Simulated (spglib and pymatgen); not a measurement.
An unreduced description of a crystal follows.

```yaml
crystal:
  lattice:
    - [0.00000, 0.00000, 13.63209]
    - [2.80058, -4.85075, 0.00000]
    - [0.00000, 3.23383, 9.08806]
  atoms:
    - { symbol: La, position: [0.20720, 0.78457, 0.90908] }
    - { symbol: La, position: [0.70720, 0.78457, 0.90908] }
    - { symbol: N, position: [0.78424, 0.70753, 0.29353] }
    - { symbol: N, position: [0.63017, 0.32309, 0.52463] }
    - { symbol: N, position: [0.20720, 0.24605, 0.90908] }
    - { symbol: N, position: [0.28424, 0.24605, 0.29353] }
    - { symbol: N, position: [0.13017, 0.86160, 0.52463] }
    - { symbol: N, position: [0.70720, 0.32309, 0.90908] }
    - { symbol: Re, position: [0.95720, 0.78457, 0.90908] }
    - { symbol: Re, position: [0.45720, 0.78457, 0.90908] }
```

**Question.** Find the space group, the conventional cell and the occupied Wyckoff positions.

**Answer.** Trigonal, point group -3m, Pearson symbol hR10; the primitive cell holds 10 atoms. Sites, in one of the equivalent choices of origin:

Space group R-3c, hexagonal axes (No. 167); a = 5.601 Å, b = 5.601 Å, c = 13.632 Å, α = 90.00°, β = 90.00°, γ = 120.00°

| atom | site | symmetry | x | y | z |
|---|---|---|---|---|---|
| La | 6a | 32 | 0.0000 | 0.0000 | 0.2500 |
| Re | 6b | -3. | 0.0000 | 0.0000 | 0.0000 |
| N | 18e | .2 | 0.4615 | 0.4615 | 0.2500 |

Coordinates from mp-989581 of the Materials Project (computed, not measured). Worked out with spglib and pymatgen to 0.01 Å.
